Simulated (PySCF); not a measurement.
Gas-phase reaction: PH3 + 4 O ⇌ HPO2 + 2 OH

Method: PySCF energies plus ideal-gas RRHO corrections (1 bar). † marks an energy on the PBE0/def2-TZVP geometry and frequencies; other levels use their own. MP2 freezes the core. Open shells (unrestricted): O (multiplicity 3), OH (multiplicity 2); the rest are closed-shell singlets. Spin-orbit splitting is ignored; it lowers the true energy and changes the entropy of O, OH. HPO2: computed as isolated molecules; such fragments, hydroxides, amides, oligomers or adducts are transient or little studied in the gas. MP2 isn't extrapolated to the basis-set limit.

```tsv
level	ΔH°(298 K), kJ
HF/def2-TZVP†	-686
M06-2X/def2-TZVP†	-1371
MP2/def2-SVP†	-1253
MP2/def2-TZVPP†	…
PBE/def2-SVP	-1398
PBE/def2-TZVP†	…
PBE0/def2-QZVP†	…
PBE0/def2-SVP†	-1267
PBE0/def2-TZVP	-1340
LDA/def2-TZVP†	-1713
ωB97M-V/def2-TZVP†	…
```

### Question
Fill in the missing entries.

### Answer

- MP2/def2-TZVPP†, ΔH°(298 K), kJ: -1421
- PBE/def2-TZVP†, ΔH°(298 K), kJ: -1457
- PBE0/def2-QZVP†, ΔH°(298 K), kJ: -1360
- ωB97M-V/def2-TZVP†, ΔH°(298 K), kJ: -1376
